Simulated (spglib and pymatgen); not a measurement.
Space group P4/mcc (No. 124); a = 6.499 Å, b = 6.499 Å, c = 5.425 Å, α = 90.00°, β = 90.00°, γ = 90.00°

| atom | site | symmetry | x | y | z |
|---|---|---|---|---|---|
| Zr | 8m | m.. | 0.1610 | 0.3465 | 0.0000 |
| Cu | 2a | 422 | 0.0000 | 0.0000 | 0.2500 |
| P | 2c | 422 | 0.5000 | 0.5000 | 0.2500 |

Problem. Expand the sites to the full conventional cell.

Solution. 12 atoms, in fractional coordinates:

| atom | x | y | z |
|---|---|---|---|
| Zr | 0.1610 | 0.3465 | 0.0000 |
| Zr | 0.1610 | 0.6535 | 0.5000 |
| Zr | 0.3465 | 0.1610 | 0.5000 |
| Zr | 0.3465 | 0.8390 | 0.0000 |
| Zr | 0.6535 | 0.1610 | 0.0000 |
| Zr | 0.6535 | 0.8390 | 0.5000 |
| Zr | 0.8390 | 0.3465 | 0.5000 |
| Zr | 0.8390 | 0.6535 | 0.0000 |
| Cu | 0.0000 | 0.0000 | 0.2500 |
| Cu | 0.0000 | 0.0000 | 0.7500 |
| P | 0.5000 | 0.5000 | 0.2500 |
| P | 0.5000 | 0.5000 | 0.7500 |

The structure is the DFT-relaxed one (GGA, GGA+U or r2SCAN) of Materials Project entry mp-581733. By spglib and pymatgen, symprec 0.01 Å.
